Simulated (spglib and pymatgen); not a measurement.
```
CELL_PARAMETERS angstrom
      5.67145    -2.20716     0.00000
      5.67145     2.20716     0.00000
     -5.25857     0.00000     9.26086
ATOMIC_POSITIONS crystal
  Pr 0.99946 0.99946 0.32660
  Pr 0.00054 0.00054 0.67340
  Pr 0.18405 0.18405 0.10798
  Pr 0.81595 0.81595 0.89202
  Ge 0.34439 0.34439 0.43159
  Ge 0.65561 0.65561 0.56841
  Ge 0.49835 0.49835 0.12795
  Ge 0.50165 0.50165 0.87205
  Ru 0.27162 0.27162 0.62018
  Ru 0.72838 0.72838 0.37982
```

Q: Give the reciprocal lattice vectors (with 2π) and the volume of the Brillouin zone.

A: rows in 1/Å:
```
 0.5539  -1.4234   0.3145
 0.5539   1.4234   0.3145
 0.0000   0.0000   0.6785
```

Zone volume 1.070 Å⁻³.

Q: Reduce the Γ-centred 6×6×4 Monkhorst–Pack mesh by symmetry and time reversal: how many points are left?

A: 47 of 144.

Structure: Materials Project mp-1207272, relaxed with DFT. (spglib and pymatgen; tolerance 0.01 Å.)
